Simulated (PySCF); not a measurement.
Gas-phase reaction: Ag2 → 2 Ag

Method: PySCF energies (xtb for GFN2) plus ideal-gas RRHO corrections (1 bar). † marks an energy on the PBE0/def2-TZVP geometry and frequencies; other levels use their own. MP2 and CCSD(T) freeze the core. Open shells (unrestricted): Ag (multiplicity 2); the rest are closed-shell singlets. GFN2 has no spin-polarisation term. Ag: scalar-relativistic def2 core potential, no spin-orbit coupling. MP2 isn't extrapolated to the basis-set limit. CCSD(T) isn't extrapolated to the basis-set limit.

```json
[
 {"level": "BLYP/def2-TZVP†", "ΔH°(298 K), kJ": "162"},
 {"level": "CCSD(T)/def2-SVP†", "ΔH°(298 K), kJ": "[?]"},
 {"level": "CCSD(T)/def2-TZVPP†", "ΔH°(298 K), kJ": "[?]"},
 {"level": "GFN2-xTB", "ΔH°(298 K), kJ": "487"},
 {"level": "HF/def2-TZVP†", "ΔH°(298 K), kJ": "38"},
 {"level": "MP2/def2-SVP†", "ΔH°(298 K), kJ": "160"},
 {"level": "PBE0/def2-QZVP†", "ΔH°(298 K), kJ": "[?]"},
 {"level": "PBE0/def2-SVP†", "ΔH°(298 K), kJ": "147"},
 {"level": "r2SCAN/def2-TZVP†", "ΔH°(298 K), kJ": "[?]"}
]
```

**Question.** Some entries are withheld; supply them.

**Answer.** 
- CCSD(T)/def2-SVP†, ΔH°(298 K), kJ: 158
- CCSD(T)/def2-TZVPP†, ΔH°(298 K), kJ: 151
- PBE0/def2-QZVP†, ΔH°(298 K), kJ: 151
- r2SCAN/def2-TZVP†, ΔH°(298 K), kJ: 168
